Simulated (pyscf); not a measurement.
Single points on ωB97X-D3(BJ)/def2-SVP structures (PySCF, gas phase). MP2 and CC: frozen core, UHF for open shells. ΔMP2 is the change of the MP2 total energy from the triple- to the quadruple-zeta basis.

SMILES: [AlH2][SiH2]P
```xyz
9

Al    -1.0199    -1.0484    -0.2298
Si     0.8367     0.4516    -0.6287
P     -0.0268     2.0435    -2.0139
H     -2.0548    -0.7357     0.9348
H     -1.3122    -2.2354    -1.2448
H      1.3522     1.1823     0.5685
H      2.0036    -0.1354    -1.3542
H     -1.2151     2.2478    -1.2504
H     -0.6419     1.1153    -2.9065
```
Charge 0, spin multiplicity 1.

### Question
How much does it cost (ΔH, 298 K, CCSD(T)/def2-TZVPP + ΔMP2(QZVPP)) to split H₂Al–SiH₂–PH₂ at its Al–Si bond into AlH₂• + •H₂Si–PH₂?

### Answer
Al–Si to AlH₂• + •H₂Si–PH₂: 68.3 kcal/mol. The radicals are drawn with the spin at the cut bond; how far it spreads was not checked. H₂Al–SiH₂–PH₂ lies 7.0 kcal/mol over its isomer H₃Si–AlH–PH₂, and others may lie lower still (electronic energy, ωB97M-D3(BJ)). •H₂Si–PH₂ lies 7.2 kcal/mol over its isomer H₃Si–PH•, and others may lie lower still (electronic energy, ωB97M-D3(BJ)). The CCSD(T) − MP2 part came from the unnamed code, without density fitting, on the same reference.
